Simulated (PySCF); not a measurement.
Gas-phase reaction: W₂O₆ + 3 F₂ → 2 WO₂F₂ + 2 FO

Method: PySCF energies (xtb for GFN2) plus ideal-gas RRHO corrections (1 bar). † marks an energy on the PBE0/def2-TZVP geometry and frequencies; other levels use their own. MP2 freezes the core. Open shells (unrestricted): FO (multiplicity 2); the rest are closed-shell singlets. GFN2 has no spin-polarisation term. Spin-orbit splitting is ignored; it lowers the true energy and changes the entropy of FO. W: scalar-relativistic def2 core potential, no spin-orbit coupling. W₂O₆, WO₂F₂: computed as isolated molecules; such fragments, hydroxides, amides, oligomers or adducts are transient or little studied in the gas. MP2 isn't extrapolated to the basis-set limit. Warning, point group unlike the PBE0 one: WO₂F₂ (GFN2-xTB).

PBE/def2-TZVP† gives ΔH°(298 K) = -627 kJ.

Task: What do PBE/def2-SVP, GFN2-xTB, MP2/def2-SVP† give?

Result: PBE/def2-SVP: -660 kJ; GFN2-xTB: -468 kJ; MP2/def2-SVP†: -601 kJ. For scale, ΔH°(298 K) is -627 kJ at this level, -639 kJ at ωB97M-V/def2-TZVP†, and runs from -896 to -468 kJ over the 17 levels computed.
